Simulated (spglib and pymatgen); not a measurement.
A powder of Sr7Ag3 is hexagonal.

Simulated powder pattern, Fe Kα, λ = 1.93735 Å (kinematic, ideal powder, no thermal factors, no anomalous dispersion; the 18 strongest lines at most, above 1 %, up to 2θ = 90°):

```json
[
 {"2θ (°)": "19.04", "I/Imax (%)": "28"},
 {"2θ (°)": "32.93", "I/Imax (%)": "45"},
 {"2θ (°)": "34.00", "I/Imax (%)": "100"},
 {"2θ (°)": "34.35", "I/Imax (%)": "27"},
 {"2θ (°)": "36.82", "I/Imax (%)": "15"},
 {"2θ (°)": "37.79", "I/Imax (%)": "81"},
 {"2θ (°)": "38.63", "I/Imax (%)": "65"},
 {"2θ (°)": "39.87", "I/Imax (%)": "61"},
 {"2θ (°)": "43.69", "I/Imax (%)": "29"},
 {"2θ (°)": "44.54", "I/Imax (%)": "14"},
 {"2θ (°)": "52.80", "I/Imax (%)": "27"},
 {"2θ (°)": "53.38", "I/Imax (%)": "20"},
 {"2θ (°)": "56.10", "I/Imax (%)": "18"},
 {"2θ (°)": "59.49", "I/Imax (%)": "25"},
 {"2θ (°)": "60.62", "I/Imax (%)": "18"},
 {"2θ (°)": "61.29", "I/Imax (%)": "22"},
 {"2θ (°)": "61.52", "I/Imax (%)": "19"},
 {"2θ (°)": "77.93", "I/Imax (%)": "20"}
]
```

Assign Miller indices and find the cell.

Centring P, a = 11.3644 Å, b = 11.3644 Å, c = 7.2884 Å, α = 90.00°, β = 90.00°, γ = 120.00°. Lines: 19.04° (1 0 -1 1), 32.93° (1 0 -1 2), 34.00° (2 1 -3 1), 34.35° (3 0 -3 0), 36.82° (1 1 -2 2), 37.79° (3 0 -3 1), 38.63° (2 0 -2 2), 39.87° (2 2 -4 0), 43.69° (2 1 -3 2), 44.54° (3 1 -4 1), 52.80° (2 0 -2 3), 53.38° (3 2 -5 1), 56.10° (4 1 -5 1), 59.49° (3 0 -3 3), 60.62° (3 2 -5 2), 61.29° (5 0 -5 1), 61.52° (3 3 -6 0), 77.93° (5 2 -7 1). The structure behind the pattern has space group P6₃mc (No. 186); the lines alone need not fix it.

Structure: Materials Project mp-1106092, relaxed with DFT. Worked out with spglib and pymatgen to 0.01 Å.
